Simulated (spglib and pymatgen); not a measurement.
Simulated powder pattern, Fe Kα, λ = 1.93735 Å (kinematic, ideal powder, no thermal factors, no anomalous dispersion; the 14 strongest lines at most, above 1 %, up to 2θ = 90°):

```
2θ (°)  I/Imax (%)
------  ----------
23.49          2.2
35.15           14
41.28          5.4
48.04           25
53.00           25
55.31          100
65.16          2.0
69.31          2.8
71.30          2.6
74.31           14
75.26          1.1
88.74          2.0
88.78          1.5
89.67           19
```

To which candidate does the pattern belong?
A) Tc3Ir, P6₃/mmc (No. 194), a = b = 5.4957 Å, c = 4.3420 Å, α = β = 90.00°, γ = 120.00°
B) ReTc, P-6m2 (No. 187), a = b = 2.7493 Å, c = 4.4403 Å, α = β = 90.00°, γ = 120.00°
C) TaTc, Pm-3m (No. 221), a = b = c = 3.1750 Å, α = β = γ = 90.00°
D) IrO2, P4₂/mnm (No. 136), a = b = 4.5053 Å, c = 3.1767 Å, α = β = γ = 90.00°

A, Tc3Ir, P6₃/mmc (No. 194), a = b = 5.4957 Å, c = 4.3420 Å, α = β = 90.00°, γ = 120.00°

Other candidates: IrO2, DFT-relaxed, Materials Project mp-2723; ReTc, DFT-relaxed, Materials Project mp-1186915; TaTc, DFT-relaxed, Materials Project mp-11572.

Structure: Materials Project mp-862770, relaxed with DFT. Analysis: spglib and pymatgen, 0.01 Å.
